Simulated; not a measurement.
System: GeH/GeH (chair bilayer).

The cell holds 8 atoms: 4 Ge and 4 H. Its edges and angles: a = 3.998 Å, b = 3.998 Å, c = 40.000 Å, α = 90.0°, β = 90.0°, γ = 120.0°. Regions: layer 1 (GeH), 4 atoms (2 Ge and 2 H); layer 2 (GeH), 4 atoms (2 Ge and 2 H). Vacuum lies along c.

```xyz
8
Lattice="3.9984 0.0000 0.0000 -1.9992 3.4627 0.0000 0.0000 0.0000 40.0000" Properties=species:S:1:pos:R:3
Ge    0.0000    2.3085   18.0816
Ge    1.9992    1.1542   17.3499
H     0.0000    2.3085   19.6259
H     1.9992    1.1542   15.8034
Ge    0.0000    2.3085   22.6501
Ge    1.9992    1.1542   21.9184
H     0.0000    2.3085   24.1966
H     1.9992    1.1542   20.3741
```

The structure was relaxed with PBEsol-D3(BJ). The runs that relaxed it are not among those shown.

Gaps computed with an electronic-structure code without a self-energy: PBEsol 1.10 eV and HSE06 2.07 eV.

**Question.** Estimate the G0W0@PBEsol gap with 6×6×1 mesh, 512 empty bands, screening to 55 eV, PAW set soft_1 files.

About 2.09 eV: on its mesh the run moves the gap from 1.10 eV by +0.99 eV. Among the scalar-relativistic levels given, HSE06 is nearest (−0.02 eV). Bands and cutoff are finite, so the gap is not at the basis limit. The miss can reach some tenths of an eV and take either sign; the mesh is an error of its own. The mesh in the plane is coarse for a sheet; gap and any exciton binding can still move on denser ones. The many-body steps are scalar-relativistic: spin-orbit coupling is not in them.

Wall times in the study that this comes from, which may hold more runs than are used here (GeH, 8 atoms, cutoff 420 eV), all on 4 threads of Arm Neoverse V1, shared host:

| run | level | k-mesh | empty bands | screening cutoff | frequencies | wall time |
| --- | --- | --- | --- | --- | --- | --- |
| SCF and bands | PBEsol | 6×6×1 | – | – | – | 7.6 s |
| G0W0 | PBEsol | 6×6×1 | 512 | 55 eV | contour deformation | 5.3 min |
| SCF and bands | HSE06 | 3×3×1 | – | – | – | 72 s |

[Paths, hosts, dates, memory and timing lines, banners, echoed tables and standing remarks are left out of the program output.]

[Logs are printed without paths, hosts, clocks, repeated set-up lines and the standing remarks that a program may print on its own settings, such as how far it seeks lower states.]

[Runs of the session that timed out or met a known fault of the program may be left out.]

[Cells called generated may have been cut or substituted from an entry of the Crystallography Open Database or the Materials Project.]

[Hosts, paths, dates, database ids (printed as entryN), source tags and the programs' standing remarks are cut or masked in the printed files.]
